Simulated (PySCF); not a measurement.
The numbers are results of TPSSh-D3(BJ)/def2-TZVP // B3LYP-D3(BJ)/def2-SVP in PySCF, not measurements. Isolated molecules, 0 K electronic values unless said otherwise. One relaxed conformer stands for a flexible species; it need not be the lowest. Excitations are Tamm–Dancoff values on a coarser integration grid. The basis has no diffuse functions, so Rydberg states are missing or too high.

Reference species (SMILES): `CO[Si](OC)(OC)OC` (neutral, multiplicity 1).

```yaml
HOMO–LUMO gap: 7.99 eV
T1 excitation (TDA): 7.31 eV
S1 oscillator strength: 0.001
HOMO: -7.18 eV
```

After one change: the HOMO–LUMO gap falls by 0.70 eV; the T1 excitation (TDA) decreases by 0.54 eV; the S1 oscillator strength is nearly the same; the HOMO rises by 0.60 eV.

What was changed between the two runs? The new species is one of these.
A) `CC[Si](CC)(CC)CC`
B) `CC[Si](OC)(OC)OC`
C) `CC[Si](CC)(CC)OC`

C, `CC[Si](CC)(CC)OC`
